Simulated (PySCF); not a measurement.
Gas-phase reaction: F2O + H2O = 2 HOF

Energies from PySCF, thermal terms from the rigid-rotor harmonic-oscillator model, ideal gas at 1 bar. The comparison is the NASA 1993 polynomial table, which mixes measured and estimated data. † marks an energy on the PBE0/def2-TZVP geometry and frequencies; other levels use their own. 6-31G* has spherical d functions here. All species are closed-shell singlets. For this reaction the table lies outside the span of B3LYP, CCSD(T), M06-2X, MP2, PBE0, r2SCAN, ωB97M-V, ωB97X-V in their largest bases here; which side is off was not settled. The harmonic model lacks anharmonicity and excited electronic states, which grow with temperature; levels with a mode under 35 cm⁻¹ are left out. The table's entry may be an old estimate for F2O, HOF (not checked at source).

```tsv
level	ΔH°(298 K), kJ	minus table	ΔG°(1400 K), kJ
table	20.6	-	0.2
HF/6-31G*	14.3	-6.3	-7.3
M06-2X/def2-TZVP†	37.9	17.3	17.3
PBE/def2-SVP	45.4	24.8	26.3
PBE/def2-TZVP†	54.1	33.5	33.5
PBE0/def2-QZVP†	46.3	25.7	25.7
PBE0/def2-TZVP	44.4	23.8	23.9
r2SCAN/def2-TZVP†	53.1	32.5	32.5
ωB97X-V/def2-TZVP†	42.2	21.6	21.6
```
